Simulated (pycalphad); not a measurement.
Source of the numbers: pycalphad with the COST 507 light-alloy database (1999); pressure 1 atm. These are 1990s assessments: newer ones move some temperatures and phases. Phase fractions are per mole of atoms.

Give the equilibrium state of Zn-2.15Cu (at.%) at 475 K.


```
T = 475.00 K, P = 101325 Pa, N = 1 mol of atoms
G = -21690 J/mol, H = 4105 J/mol, S = 54.31 J/(mol K)  (SER reference)
chemical potentials (J/mol): Zn -20947, Cu -55503
phase             fraction      x(Zn)      x(Cu)
HCP_ZN              0.8870     0.9937     0.0063
HCP_A3              0.1130     0.8589     0.1411
```

Give the equilibrium state of Zn-2.15Cu (at.%) at 700 K.

LIQUID, fraction 0.970, with 1.8 Cu at.%; HCP_A3, fraction 0.030, with 12.8 Cu at.%.

HCP_A3 is hcp; HCP_ZN is hcp (Zn). In Cu-Zn the hcp model also describes the ε phase near CuZn₄.
